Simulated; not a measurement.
# K3SBr (built on the sites of a database entry of K3BrO): from the cell to its phonons

How does K3SBr (built on the sites of a database entry of K3BrO) vibrate, and is this structure a minimum?

Calculated with an electronic-structure code; DFT PBEsol, scalar-relativistic, plane waves, PAW.

Most raw output is cut from this account.

The structure was built from a prototype and need not be the compound's stable phase.

## (1) Set-up

Symmetry: Pm-3m, No. 221, cubic system. Conventional cell: a = 5.234 Å, b = 5.234 Å, c = 5.234 Å, α = 90.00°, β = 90.00°, γ = 90.00°. Nearest to K lie 2 S at 2.62 Å and 4 Br at 3.70 Å and 8 K at 3.70 Å. Nearest to Br lie 12 K at 3.70 Å. Nearest to S lie 6 K at 2.62 Å. Farther neighbours and most contacts between anions are not listed.

## (2) Rough relaxation

A rough relaxation comes first, because large forces or stress need no tight tolerances yet.

The input, input.yaml:

```yaml
crystal:
  lattice:
    - [5.23417, 0.0, 0.0]
    - [0.0, 5.23417, 0.0]
    - [0.0, 0.0, 5.23417]
  atoms:
    - { symbol: K, position: [0.0, 0.0, 0.5] }
    - { symbol: K, position: [0.0, 0.5, 0.0] }
    - { symbol: K, position: [0.5, 0.0, 0.0] }
    - { symbol: Br, position: [0.5, 0.5, 0.5] }
    - { symbol: S, position: [0.0, 0.0, 0.0] }
kpoints:
  mp_grid: { grid: [4, 4, 4] }
hamiltonian:
  xc: pbesol
scf:
  occupations: { method: gaussian, width: 0.1 }
output:
  forces: true
  stress: true
  eigenvalues: true
relax:
  adjacent_minimum: "off"
  f_tol: 0.05
  max_steps: 80
  cell: { stress_tol: 0.5 }
```

Launch:

```
> dft run input.yaml --threads 8 --pin off --max-ram 14336MiB --backend cpu --events-out ev --progress --plain --runs-dir out
```

It took 2.2 s on 8 threads of Arm Neoverse V2, shared host; peak memory 0.55 GiB.

Step by step:

```csv
step,energy less that of the first step (eV),largest force component (eV/Å),pressure (GPa),volume (Å³)
1,0.0000,0.0000,10.66,143.40
2,-1.0117,0.0000,4.70,165.41
3,-1.4201,0.0000,1.39,188.13
4,-1.4789,0.0000,0.31,199.60
5*,-1.4905,0.0000,0.42,199.60
```

Relaxation steps marked * repeat the geometry before them on a plane-wave basis chosen anew for their cell, so energy and pressure can jump there.

Forces are held to the 48 operations that the run works with; a distortion that breaks them can't arise in this run.

| conventional cell, symmetrised | before | after | change |
| --- | --- | --- | --- |
| a (Å) | 5.234 | 5.844 | +11.7 % |
| b (Å) | 5.234 | 5.844 | +11.7 % |
| c (Å) | 5.234 | 5.844 | +11.7 % |
| volume (Å³/atom) | 28.68 | 39.92 | +39.2 % |

The relaxed structure:

```xyz
5
Lattice="5.8441 0.0000 0.0000 0.0000 5.8441 0.0000 0.0000 0.0000 5.8441" Properties=species:S:1:pos:R:3 pbc="T T T"
K     0.0000    0.0000    2.9220
K     0.0000    2.9220    0.0000
K     2.9220    0.0000    0.0000
Br    2.9220    2.9220    2.9220
S     0.0000    0.0000    0.0000
```

A gap read on the k-mesh alone can miss the band edges.

This step gave:

```yaml
pressure: 0.4237 GPa
gap_on_the_k_mesh: 1.702 eV
volume_per_atom: 39.92 Å³
direct_gap_on_mesh: 1.702 eV
```

In this step the volume went from 28.68 to 39.92 Å³/atom.

## (3) Relaxation

The cell and atoms are relaxed, since residual forces and stress would shift the frequencies.

The input, input.yaml:

```yaml
crystal:
  lattice:
    - [5.8440995259, 0.0, 0.0]
    - [0.0, 5.8440995259, 0.0]
    - [0.0, 0.0, 5.8440995259]
  atoms:
    - { symbol: K, position: [0.0, 0.0, 0.5] }
    - { symbol: K, position: [0.0, 0.5, 0.0] }
    - { symbol: K, position: [0.5, 0.0, 0.0] }
    - { symbol: Br, position: [0.5, 0.5, 0.5] }
    - { symbol: S, position: [0.0, 0.0, 0.0] }
kpoints:
  mp_grid: { grid: [4, 4, 4] }
hamiltonian:
  xc: pbesol
scf:
  occupations: { method: gaussian, width: 0.02 }
output:
  forces: true
  stress: true
  eigenvalues: true
  write_density: true
  write_potential: true
  elf: true
  volumetric_format: npy
relax:
  adjacent_minimum: "off"
  f_tol: 0.005
  max_steps: 80
  cell: { stress_tol: 0.05 }
```

The job ended after 2.2 s (8 threads; peak memory 0.57 GiB).

The steps of the relaxation:

```
step  energy less that of the first step (eV)  largest force component (eV/Å)  pressure (GPa)  volume (Å³)
   1                                   0.0000                          0.0000            0.42       199.60
   2                                  -0.0047                          0.0000            0.26       201.85
   3                                  -0.0076                          0.0000            0.01       205.40
  4*                                  -0.0077                          0.0000            0.01       205.40
```

Relaxation steps marked * repeat the geometry before them on a plane-wave basis chosen anew for their cell, so energy and pressure can jump there.

The run keeps the 48 symmetry operations that it works with, so distortions that break them were not tested.

```
conventional cell, symmetrised  before  after  change
                         a (Å)   5.844  5.900  +1.0 %
                         b (Å)   5.844  5.900  +1.0 %
                         c (Å)   5.844  5.900  +1.0 %
              volume (Å³/atom)   39.92  41.08  +2.9 %
```

The relaxed structure:

```xyz
5
Lattice="5.9002 0.0000 0.0000 0.0000 5.9002 0.0000 0.0000 0.0000 5.9002" Properties=species:S:1:pos:R:3 pbc="T T T"
K     0.0000    0.0000    2.9501
K     0.0000    2.9501    0.0000
K     2.9501    0.0000    0.0000
Br    2.9501    2.9501    2.9501
S     0.0000    0.0000    0.0000
```

This step gave:

```
pressure           : 0.01225 GPa
gap on the k-mesh  : 1.707 eV
volume per atom    : 41.08 Å³
direct gap on mesh : 1.707 eV
```

Valence density in the ac plane at fractional y = 0.000, with atoms of K and S within 0.2 Å of it. It is the smooth field of the valence electrons, not physical close to the nuclei.

Ten even steps from '_' (0.0 e/Å³) to '@' (4.2 e/Å³), each cell a mean:
```
..::..______--%%@@**::____..::::
::::..______..--==::________..::
..______________..____________..
________________________________
________________________________
::..__________________________::
##==..______________________::**
@@##::____________________..==@@
@@**::______________________--%%
==::________________________..--
..______________________________
________________________________
________________________________
....__________::::..________....
::::..______::**##==..______::::
__::..____..==@@@@##::____..::..
```
Columns run along a (5.9 Å), rows up along c (5.9 Å). Atoms in or near the plane, at fractional coordinates: K at (0.00, 0.50), K at (0.50, 0.00), S at (0.00, 0.00).

ELF in the ac plane at fractional y = 0.000, with atoms of K and S within 0.2 Å of it. It is the smooth field of the valence electrons, not physical close to the nuclei.

Ten even steps from '_' (0.00) to '@' (0.87), each cell a mean:
```
::##@@##..==@@@@%%@@%%::==@@@@++
@@@@@@##..::%%@@@@@@++..==%%@@@@
@@@@%%**..__==##%%**::__--##%%@@
======--..____::::..____::--====
::..________________________..::
%%##==..__________________::++%%
@@@@%%--________________..**@@@@
##@@@@++________________::%%@@%%
%%@@@@++________________::##@@@@
@@@@**::__________________==%%@@
++--..______________________::==
........________________........
######++..__::++++--..__--**####
@@@@@@##....**@@@@%%==__==%%@@@@
**@@@@##..--@@@@@@@@##..==@@@@##
__**@@##..++@@%%##@@%%::==@@@@::
```
Columns run along a (5.9 Å), rows up along c (5.9 Å). Atoms in or near the plane, at fractional coordinates: K at (0.00, 0.50), K at (0.50, 0.00), S at (0.00, 0.00).

Electrostatic potential energy in the ac plane at fractional y = 0.000, with atoms of K and S within 0.2 Å of it. With pseudopotentials it is smooth inside the atoms' cores, unlike the true potential.

Ten even steps from '0' (-43 eV) to '9' (6 eV), each cell a mean:
```
2269983001699842
3589986335899974
8999998778999998
9999999999999999
8999999999999999
5789999999999986
0278999999999851
0058999999999730
0168999999999730
3589999999999863
7899999999999988
9999999999999999
9999999888999999
6799998657899986
2379985102799952
3269973000589832
```
Columns run along a (5.9 Å; values clipped at the 3rd and 97th percentile), rows up along c (5.9 Å). Atoms in or near the plane, at fractional coordinates: K at (0.00, 0.50), K at (0.50, 0.00), S at (0.00, 0.00).

In this step the volume went from 39.92 to 41.08 Å³/atom.

## (4) Tight relaxation

Phonons need a cell at rest on their own settings, so the relaxation is repeated with tight tolerances on forces and stress, using the mesh and the filling of the phonon run that follows.

The input, input.yaml:

```yaml
crystal:
  lattice:
    - [5.900247988, 0.0, 0.0]
    - [0.0, 5.900247988, 0.0]
    - [0.0, 0.0, 5.900247988]
  atoms:
    - { symbol: K, position: [0.0, 0.0, 0.5] }
    - { symbol: K, position: [0.0, 0.5, 0.0] }
    - { symbol: K, position: [0.5, 0.0, 0.0] }
    - { symbol: Br, position: [0.5, 0.5, 0.5] }
    - { symbol: S, position: [0.0, 0.0, 0.0] }
kpoints:
  mp_grid: { grid: [4, 4, 4] }
hamiltonian:
  xc: pbesol
scf:
  occupations: { method: fixed }
output:
  forces: true
  stress: true
  eigenvalues: true
relax:
  adjacent_minimum: "off"
  f_tol: 0.001
  max_steps: 60
  cell: { stress_tol: 0.01 }
```

Run time: 1.7 s. Hardware: 8 threads; peak memory 0.56 GiB; 10 s of CPU time.

Little changed from the start: no atom moved by 0.005 Å and no cell edge by 0.1 %.

Numbers from this step:

```yaml
pressure: 0.007860 GPa
volume_per_atom: 41.09 Å³
```

The forces vanish by symmetry and the pressure is 0.008 GPa, within the tolerances set. The cell now holds 41.09 Å³/atom.

## (5) Modes at Γ

The zone centre comes first: it holds the modes that light can see, as far as symmetry allows. The response to a homogeneous field gives the Born charges and the dielectric tensor, and its change with displacement the Raman tensors.

The input, input.yaml:

```yaml
crystal:
  lattice:
    - [5.9008926545, 0.0, 0.0]
    - [0.0, 5.9008926545, 0.0]
    - [0.0, 0.0, 5.9008926545]
  atoms:
    - { symbol: K, position: [0.0, 0.0, 0.5] }
    - { symbol: K, position: [0.0, 0.5, 0.0] }
    - { symbol: K, position: [0.5, 0.0, 0.0] }
    - { symbol: Br, position: [0.5, 0.5, 0.5] }
    - { symbol: S, position: [0.0, 0.0, 0.0] }
kpoints:
  mp_grid: { grid: [4, 4, 4] }
hamiltonian:
  xc: pbesol
scf:
  occupations: { method: fixed }
output:
  eigenvalues: true
phonons:
  method: dfpt
  dielectric: true
  rigid_motions: translations
  raman: true
```

Run time: 71 s. Hardware: 8 threads; peak memory 2.8 GiB.

This step gave:

| Property | Result |
| --- | --- |
| sum-rule residual before enforcement | 1.19e-4 eV/Å² |
| miss of the charge sum rule | 0.001045 e |
| estimated error of the dielectric tensor | 0.008061 |
| estimated error of the Born charges | 0.01017 e |
| point group | m-3m |
| highest optical mode at the zone centre (no LO-TO term) | 241.9 cm⁻¹ |
| lowest optical zone-centre mode | -50.91 cm⁻¹ |
| mean high-frequency dielectric constant | 2.727 |
| largest Born charge (third of the trace) | -1.967 e |
| top of the zone-centre spectrum with the field | 269.6 cm⁻¹ |

Without the LO-TO term. Patterns of degenerate modes are one choice out of their space. Modes at Γ, with each element's share of the kinetic energy (negative means imaginary):

```csv
mode,frequency (cm⁻¹),symmetry,K %,Br %,S %
1,-50.9,T1u,46,54,0
2,-50.9,T1u,46,54,0
3,-50.9,T1u,46,54,0
4,-32.4,T2u,100,0,0
5,-32.4,T2u,100,0,0
6,-32.4,T2u,100,0,0
7,0.0,acoustic,51,35,14
8,0.0,acoustic,51,35,14
9,0.0,acoustic,51,35,14
10,88.3,T1u,53,11,36
11,88.3,T1u,53,11,36
12,88.3,T1u,53,11,36
13,241.9,T1u,50,0,50
14,241.9,T1u,50,0,50
15,241.9,T1u,50,0,50
```

Displacements in mode 2 (-50.9 cm⁻¹), the largest set to 1:
```
K1  -0.01 -0.04 -0.15
K2  -0.01 -0.01 -0.93
K3   0.00 -0.04 -0.93
Br4  0.01  0.04  1.00
S5   0.00  0.00 -0.05
```

Displacements in mode 5 (-32.4 cm⁻¹), the largest set to 1:
```
K1  -0.11  0.17  0.00
K2   0.11  0.00 -1.00
K3   0.00 -0.17  1.00
Br4  0.00  0.00  0.00
S5   0.00  0.00  0.00
```

Optical modes at the zone centre, without and with the macroscopic field of the longitudinal modes; each column is sorted by frequency, so a row need not hold one and the same mode. Modes with and without the field, by row:

```csv
rank among optical modes,no field (cm⁻¹),"q along (1, 0, 0) (cm⁻¹)"
1,-50.9,-50.9
2,-50.9,-50.9
3,-50.9,-32.4
4,-32.4,-32.4
5,-32.4,-32.4
6,-32.4,40
7,88.3,88.3
8,88.3,88.3
9,88.3,100.9
10,241.9,241.9
11,241.9,241.9
12,241.9,269.6
```

Born charge (rows field, columns displacement) (e), principal values of the symmetric part by kind of site:

| atom | atoms with these values | low | middle | high | mean |
| --- | --- | --- | --- | --- | --- |
| K1 | 3 | 1.00 | 1.00 | 1.28 | 1.09 |
| Br4 | 1 | -1.32 | -1.32 | -1.32 | -1.32 |
| S5 | 1 | -1.97 | -1.97 | -1.97 | -1.97 |

In full for S5:

```
-1.97  0.00  0.00
 0.00 -1.97  0.00
 0.00  0.00 -1.97
```

High-frequency dielectric tensor:

```
2.73 0.00 0.00
0.00 2.73 0.00
0.00 0.00 2.73
```

Transverse modes; imaginary modes are left out. Lines of the infrared spectrum (strongest = 100):

```
position (cm⁻¹)  label  relative intensity
             88    T1u                  14
            242    T1u                 100
```

Before it was imposed, the acoustic sum rule was missed by 1.2e-4 eV/Å² and the charge sum rule by 0.0010 e. Small misses are needed for a sound result but don't prove that mesh and cutoff are converged. The lowest optical mode is imaginary, 50.9i cm⁻¹, so the energy falls along it.

## (6) Phonons on a q mesh

Stability and thermal properties need the whole zone. Linear response on a 2×2×2 q mesh gives force constants as far as a supercell of that size would, and the tensors from the zone-centre run are typed in so that the long-range dipole term is interpolated apart.

input.yaml, the sections that differ from step 5:

```yaml
phonons:
  method: dfpt
  qmesh: [2, 2, 2]
  temperatures: { t_max: 1000, t_step: 50 }
  qpath:
    path:
      - [[0.0, 0.0, 0.0], [0.0, 0.5, 0.0], [0.5, 0.5, 0.0], [0.0, 0.0, 0.0], [0.5, 0.5, 0.5], [0.0, 0.5, 0.0]]
      - [[0.5, 0.5, 0.5], [0.5, 0.5, 0.0]]
    npoints: 10
  non_analytic_term:
    high_frequency_dielectric_tensor: [[2.7269, 0.0, 0.0], [0.0, 2.7269, 0.0], [0.0, 0.0, 2.7269]]
    born_effective_charges:
      - { species: K, tensor: [[1.0038, 0.0, 0.0], [0.0, 1.0038, 0.0], [0.0, 0.0, 1.277]] }
      - { species: K, tensor: [[1.0038, 0.0, 0.0], [0.0, 1.277, 0.0], [0.0, 0.0, 1.0038]] }
      - { species: K, tensor: [[1.277, 0.0, 0.0], [0.0, 1.0038, 0.0], [0.0, 0.0, 1.0038]] }
      - { species: Br, tensor: [[-1.3179, 0.0, 0.0], [0.0, -1.3179, 0.0], [0.0, 0.0, -1.3179]] }
      - { species: S, tensor: [[-1.9668, 0.0, 0.0], [0.0, -1.9668, 0.0], [0.0, 0.0, -1.9668]] }
    source: "zone-centre run at this cell"
# crystal, kpoints, hamiltonian, scf, output: as in step 5
```

The job ended after 40 s (8 threads; peak memory 1 GiB).

Numbers from this step:

| Property | Result |
| --- | --- |
| sum-rule residual before enforcement | 9.32e-5 eV/Å² |
| lowest frequency on the path | -59.21 cm⁻¹ |
| highest frequency on the path or at a solved wavevector | 269.6 cm⁻¹ |
| lowest optical zone-centre mode | -50.9 cm⁻¹ |
| lowest mode on the q mesh (acoustic modes at Γ apart) | -59.21 cm⁻¹ |

Frequencies (cm⁻¹) solved at each irreducible wavevector; negative means imaginary. Frequencies by wavevector, by row:

```
q in reciprocal lattice units  star  mode 1  mode 2  mode 3  mode 4  mode 13  mode 14  mode 15
                        0 0 0     1   -50.9   -50.9   -50.9   -32.4    241.9    241.9    241.9
                     0 0 -0.5     3   -46.1   -46.1   -31.2   -31.2    216.9    242.1    242.1
                  0 -0.5 -0.5     3   -58.9   -52.5   -52.5   -24.5    206.1    206.1    242.3
               -0.5 -0.5 -0.5     1   -59.2   -59.2   -59.2   -49.9    205.9    205.9    211.1
```

Interpolated from a 2×2×2 q mesh, with the LO-TO term (at Γ the limit along the path; where Γ stands inside the path, tables give the limit on arrival). Phonon branches along the path, in cm⁻¹:

| point | branch 1 | branch 2 | branch 3 | branch 4 | branch 12 | branch 13 | branch 14 | branch 15 |
| --- | --- | --- | --- | --- | --- | --- | --- | --- |
| Γ | -51 | -51 | -32 | -32 | 101 | 242 | 242 | 270 |
| halfway | -49 | -49 | -30 | -30 | 135 | 242 | 242 | 254 |
| X | -46 | -46 | -31 | -31 | 193 | 217 | 242 | 242 |
| halfway | -55 | -43 | -43 | -40 | 188 | 211 | 237 | 242 |
| M | -59 | -52 | -52 | -24 | 205 | 206 | 206 | 242 |
| halfway | -54 | -45 | -43 | -31 | 136 | 228 | 242 | 252 |
| Γ | -51 | -51 | -32 | -32 | 101 | 242 | 242 | 270 |
| halfway | -51 | -51 | -49 | -35 | 138 | 228 | 228 | 252 |
| R | -59 | -59 | -59 | -50 | 206 | 206 | 206 | 211 |
| halfway | -54 | -52 | -44 | -44 | 186 | 208 | 229 | 242 |
| X | -46 | -46 | -31 | -31 | 193 | 217 | 242 | 242 |
| jump to R | -59 | -59 | -59 | -50 | 206 | 206 | 206 | 211 |
| halfway | -59 | -54 | -54 | -44 | 199 | 206 | 206 | 236 |
| M | -59 | -52 | -52 | -24 | 205 | 206 | 206 | 242 |

(Continued in part 2 of 2.)

[Logs are printed without paths, hosts, clocks, repeated set-up lines and the standing remarks that a program may print on its own settings, such as how far it seeks lower states.]

[Hosts, paths, dates, database ids (printed as entryN), source tags and the programs' standing remarks are cut or masked in the printed files.]
